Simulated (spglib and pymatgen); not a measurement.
Space group Cmcm (No. 63); a = 4.3454 Å, b = 9.9425 Å, c = 6.5096 Å, α = 90.00°, β = 90.00°, γ = 90.00°

| atom | site | symmetry | x | y | z |
|---|---|---|---|---|---|
| Lu | 4c | m2m | 0.0000 | 0.0868 | 0.2500 |
| Ga | 8f | m.. | 0.0000 | 0.3729 | 0.0529 |
| Pd | 4c | m2m | 0.0000 | 0.2015 | 0.7500 |

In the conventional cell, repeated periodically, the Ga atom at (0.0000, 0.3729, 0.0529) of the first cell is removed; no atom relaxes.

**Question.** Give the symmetry of the changed crystal and its independent sites.

**Answer.** Monoclinic, point group m (order 2, from 8), Pearson symbol mP15. (No energy is implied.) Sites in one of the equivalent settings:

Space group Pm (No. 6); a = 6.5096 Å, b = 4.3454 Å, c = 9.9425 Å, α = 90.00°, β = 90.00°, γ = 90.00°

| atom | site | symmetry | x | y | z |
|---|---|---|---|---|---|
| Lu | 1b | m | 0.2500 | 0.5000 | 0.5868 |
| Lu | 1a | m | 0.7500 | 0.0000 | 0.9132 |
| Ga | 1b | m | 0.0529 | 0.5000 | 0.8729 |
| Ga | 1a | m | 0.5529 | 0.0000 | 0.6271 |
| Ga | 1b | m | 0.4471 | 0.5000 | 0.8729 |
| Pd | 1a | m | 0.2500 | 0.0000 | 0.7985 |
| Pd | 1b | m | 0.7500 | 0.5000 | 0.7015 |
| Lu | 1a | m | 0.2500 | 0.0000 | 0.0868 |
| Lu | 1b | m | 0.7500 | 0.5000 | 0.4132 |
| Ga | 1a | m | 0.0529 | 0.0000 | 0.3729 |
| Ga | 1b | m | 0.9471 | 0.5000 | 0.1271 |
| Ga | 1b | m | 0.5529 | 0.5000 | 0.1271 |
| Ga | 1a | m | 0.4471 | 0.0000 | 0.3729 |
| Pd | 1b | m | 0.2500 | 0.5000 | 0.2985 |
| Pd | 1a | m | 0.7500 | 0.0000 | 0.2015 |

Coordinates from mp-1079942 of the Materials Project (computed, not measured). Worked out with spglib and pymatgen to 0.01 Å.
